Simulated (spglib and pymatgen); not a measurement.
A powder of CsK3 is cubic.

Simulated powder pattern, Cu Kα, λ = 1.54184 Å (kinematic, ideal powder, no thermal factors, no anomalous dispersion; the 18 strongest lines at most, above 1 %, up to 2θ = 90°):

```csv
2θ (°),I/Imax (%)
13.83,24
15.98,13
22.67,100
26.65,16
27.86,4.7
32.28,20
35.26,7.7
36.21,7.2
39.81,43
42.33,6.2
46.30,13
48.55,6.4
52.14,18
57.56,4.5
62.67,20
72.27,9.8
76.86,5.5
81.37,4.8
```

Index the lines and give the lattice centring and cell parameters.

With 1/d² = (h² + k² + l²)/a², the values of sin²θ stand in the ratios 3 : 4 : 8 : 11 : 12 : 16 : 19 : 20 : 24 : 27 : 32 : 35 : 40 : 48 : 56 : 72 : 80 : 88. Centring F, a = 11.094 Å, b = 11.094 Å, c = 11.094 Å, α = 90.00°, β = 90.00°, γ = 90.00°. Lines: 13.83° (111), 15.98° (200), 22.67° (220), 26.65° (311), 27.86° (222), 32.28° (400), 35.26° (331), 36.21° (420), 39.81° (422), 42.33° (511)+(333), 46.30° (440), 48.55° (531), 52.14° (620), 57.56° (444), 62.67° (642), 72.27° (822)+(660), 76.86° (840), 81.37° (664). The structure behind the pattern has space group Fm-3m (No. 225); the lines alone need not fix it.

Coordinates from mp-1185554 of the Materials Project (computed, not measured). Analysis: spglib and pymatgen, 0.01 Å.
